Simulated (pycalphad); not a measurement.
# Effect of Mg content in Al-Cu-Mg

Source of the numbers: pycalphad with the COST 507 light-alloy database (1999); pressure 1 atm. The data set is of 1999 and partly superseded. Amounts are mole fractions of atoms. Kinetics are ignored, which matters at the lower temperatures.

```csv
alloy,liquidus (K),first solid,solidus (K),phases at 420 K
Al-1.29Cu-0.47Mg (at.%),924,FCC_A1,856,"FCC_A1 0.96, ALCU_THETA 0.03, SPHASE 0.02"
Al-1.29Cu-0.63Mg (at.%),923,FCC_A1,853,"FCC_A1 0.96, SPHASE 0.02, ALCU_THETA 0.02"
Al-1.29Cu-1.26Mg (at.%),920,FCC_A1,843,"FCC_A1 0.95, SPHASE 0.05, ALCU_THETA under 0.01"
Al-1.29Cu-1.89Mg (at.%),…,FCC_A1,…,…
```

### Question
Some entries are withheld; supply them.

### Answer

- Al-1.29Cu-1.89Mg (at.%), liquidus (K): 917
- Al-1.29Cu-1.89Mg (at.%), solidus (K): 834
- Al-1.29Cu-1.89Mg (at.%), phases at 420 K: FCC_A1 0.95, SPHASE 0.05

Database names, with the compositions (at.%) that they take in these runs: ALCU_THETA: Al 67 Cu 32; SPHASE: Al 50 Cu 25 Mg 25. FCC_A1 is fcc.
